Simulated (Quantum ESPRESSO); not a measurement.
**A self-consistent single point of Ga (P6/mmm, 3 atoms in the cell) with Quantum ESPRESSO**

Method of the run: PBEsol, PseudoDojo standard norm-conserving (PBESOL) pseudopotentials (plane waves; Quantum ESPRESSO).

The input file:

```fortran
&control
   calculation = 'scf'
   outdir = './tmp'
   pseudo_dir = './'
   tprnfor = .true.
   tstress = .true.
/
&system
   ibrav = 4
   celldm(1) = 8.8043309105
   celldm(3) = 0.608216315444
   nat = 3
   ntyp = 1
   ecutwfc = 80
   occupations = 'smearing'
   smearing = 'cold'
   degauss = 0.0073499
/
&electrons
   conv_thr = 1.0d-9
   mixing_beta = 0.4
/
ATOMIC_SPECIES
Ga    69.7230  Ga.upf
ATOMIC_POSITIONS crystal
Ga    0.0000000000    0.0000000000    0.0000000000
Ga    0.3333333333    0.6666666667    0.5000000000
Ga    0.6666666667    0.3333333333    0.5000000000
K_POINTS automatic
8 8 12  0 0 0
```

Output (repeated stretches shortened):

```
     G-vector sticks info
     --------------------
     sticks:   dense  smooth     PW     G-vecs:    dense   smooth      PW
     Sum        1723    1723    499                34693    34693    5519

     bravais-lattice index     =            4
     lattice parameter (alat)  =       8.8043  a.u.
     unit-cell volume          =     359.4825 (a.u.)^3
     number of atoms/cell      =            3
     number of atomic types    =            1
     number of electrons       =        39.00
     number of Kohn-Sham states=           24
     kinetic-energy cutoff     =      80.0000  Ry
     charge density cutoff     =     320.0000  Ry
     scf convergence threshold =      1.0E-09
     mixing beta               =       0.4000
     number of iterations used =            8  plain     mixing
     Exchange-correlation= PBESOL
                           (   1   4  10   8   0   0   0)

     crystal axes: (cart. coord. in units of alat)
               a(1) = (   1.000000   0.000000   0.000000 )
               a(2) = (  -0.500000   0.866025   0.000000 )
               a(3) = (   0.000000   0.000000   0.608216 )

     reciprocal axes: (cart. coord. in units 2 pi/alat)
               b(1) = (  1.000000  0.577350 -0.000000 )
               b(2) = (  0.000000  1.154701  0.000000 )
               b(3) = (  0.000000 -0.000000  1.644152 )

     ./Ga.upf
     Pseudo is Norm-conserving + core correction, Zval = 13.0
     Using radial grid of 1902 points,  6 beta functions with:

     atomic species   valence    mass     pseudopotential
     Ga               13.00    69.72300     Ga( 1.00)

     24 Sym. Ops., with inversion, found

   Cartesian axes

     site n.     atom                  positions (alat units)
         1        Ga     tau(   1) = (   0.0000000   0.0000000   0.0000000  )
         2        Ga     tau(   2) = (  -0.0000000   0.5773503   0.3041082  )
         3        Ga     tau(   3) = (   0.5000000   0.2886751   0.3041082  )

     number of k points=    70  Marzari-Vanderbilt smearing, width (Ry)=  0.0073
                       cart. coord. in units 2pi/alat
        k(    1) = (   0.0000000   0.0000000   0.0000000), wk =   0.0026042
        k(    2) = (   0.0000000   0.0000000   0.1370127), wk =   0.0052083
        k(    3) = (   0.0000000   0.0000000   0.2740253), wk =   0.0052083
   [... 67 lines left out ...]

     Dense  grid:    34693 G-vectors     FFT dimensions: (  54,  54,  32)

     Initial potential from superposition of free atoms

     starting charge      38.9927, renormalised to      39.0000

     Self-consistent Calculation

     iteration #  1     ecut=    80.00 Ry     beta= 0.40
     Davidson diagonalization with overlap
     ethr =  1.00E-02,  avg # of iterations =  3.2

     Threshold (ethr) on eigenvalues was too large:
     Diagonalizing with lowered threshold

     Davidson diagonalization with overlap
     ethr =  5.13E-05,  avg # of iterations =  5.6

     total energy              =    -458.09630077 Ry
     estimated scf accuracy    <       0.02180353 Ry

     iteration #  2     ecut=    80.00 Ry     beta= 0.40
     Davidson diagonalization with overlap
     ethr =  5.59E-05,  avg # of iterations =  1.6

     total energy              =    -458.09654471 Ry
     estimated scf accuracy    <       0.00341327 Ry

     iteration #  3     ecut=    80.00 Ry     beta= 0.40
     Davidson diagonalization with overlap
     ethr =  8.75E-06,  avg # of iterations =  2.7

     total energy              =    -458.09717823 Ry
     estimated scf accuracy    <       0.00034858 Ry

   [... 4 blocks of this kind left out ...]

     iteration #  8     ecut=    80.00 Ry     beta= 0.40
     Davidson diagonalization with overlap
     ethr =  2.24E-11,  avg # of iterations =  2.0

     total energy              =    -458.09720854 Ry
     estimated scf accuracy    <          3.7E-09 Ry

     iteration #  9     ecut=    80.00 Ry     beta= 0.40
     Davidson diagonalization with overlap
     ethr =  9.42E-12,  avg # of iterations =  2.0

     End of self-consistent calculation

          k = 0.0000 0.0000 0.0000 (  4371 PWs)   bands (ev):

    -3.5289  -3.3329  -3.3270  -3.3134  -3.3134  -3.2215  -3.2215  -3.2037
    -3.2037  -3.1990  -3.1990  -3.1739  -3.1739  -3.0348  -3.0348   0.0895
     8.7322   8.9182  10.0992  10.0992  10.2419  10.2419  17.9359  21.4766

          k = 0.0000 0.0000 0.1370 (  4365 PWs)   bands (ev):

    -3.5091  -3.3132  -3.3123  -3.3123  -3.3036  -3.2502  -3.2502  -3.2396
    -3.2396  -3.1672  -3.1672  -3.1616  -3.1616  -3.0392  -3.0392   0.2220
     8.8384   9.0351  10.2265  10.2265  10.3833  10.3833  16.2470  23.3924

   [... 68 blocks of this kind left out ...]

     the Fermi energy is    11.6375 ev

!    total energy              =    -458.09720854 Ry
     estimated scf accuracy    <          5.6E-11 Ry
     smearing contrib. (-TS)   =      -0.00001462 Ry
     internal energy E=F+TS    =    -458.09719393 Ry

     The total energy is F=E-TS. E is the sum of the following terms:
     one-electron contribution =    -152.66389269 Ry
     hartree contribution      =     115.35298570 Ry
     xc contribution           =    -124.24172316 Ry
     ewald contribution        =    -296.54456378 Ry

     convergence has been achieved in   9 iterations

     Forces acting on atoms (cartesian axes, Ry/au):

     atom    1 type  1   force =    -0.00000000   -0.00000000    0.00000000
   [... zero for the other atoms too ...]

     Total force =     0.000000     Total SCF correction =     0.000000

          total   stress  (Ry/bohr**3)                   (kbar)     P=       10.39
   0.00006808  -0.00000000   0.00000000           10.01       -0.00        0.00
  -0.00000000   0.00006808   0.00000000           -0.00       10.01        0.00
   0.00000000   0.00000000   0.00007577            0.00        0.00       11.15

   JOB DONE.
```

The run converged in 9 iterations.

The starting cell was generated: these elements placed on a structure prototype, without a prior relaxation; it need not be a known phase or ordering of this composition. Its lattice was rescaled by a random factor within 2.5 % of one.

Cost on one core of a shared machine: roughly 3 min.
